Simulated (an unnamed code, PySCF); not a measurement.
Gas-phase reaction in SMILES: CC(C)O + 2 C (CH4) → 2 CC (C2H6) [ethane] + CO (CH4O)
Structures are relaxed separately at B3LYP-D3(BJ)/def2-TZVP in the unnamed code, one conformer each, not searched for the lowest.

Wanted: bond separation energy (enthalpy at 298 K, with B3LYP-D3(BJ) rigid-rotor harmonic-oscillator terms from PySCF), in kcal/mol. Cores are frozen in the correlated levels unless marked. Spin-orbit coupling is left out. No relativistic terms. Basis-set limits of correlation are two-point, X^-3; Hartree-Fock from the larger set. [CCSD(T)-MP2]/basis is that difference in the basis named.

From measured enthalpies of formation at 298 K: 12.8 kcal/mol (CC(C)O -65.2, ATcT 1.112; C (CH4) -17.8, ATcT 1.112; CC (C2H6) -20.0, ATcT 1.112; CO (CH4O) -48.0, ATcT 1.112). It holds spin-orbit effects, and any other conformers, which the calculations lack, and core correlation, which the frozen-core levels lack.

```csv
level,program,bond separation energy (kcal/mol),error against measurement
HF/6-31G,unnamed code,11.1,-1.7
HF-D4/def2-TZVPD,PySCF + dftd4,11.5,-1.3
SVWN5/def2-TZVPD,unnamed code,13.7,0.9
BHLYP/def2-TZVPD,unnamed code,10.3,-2.5
B2PLYP-D4/def2-TZVPD,unnamed code + dftd4,11.9,-0.9
MP2/STO-3G,unnamed code,6.9,-5.9
"RI-MP2/CBS(cc-pVTZ,cc-pVQZ)+[CCSD(T)-MP2]/cc-pVTZ",unnamed code,12.5,-0.3
```
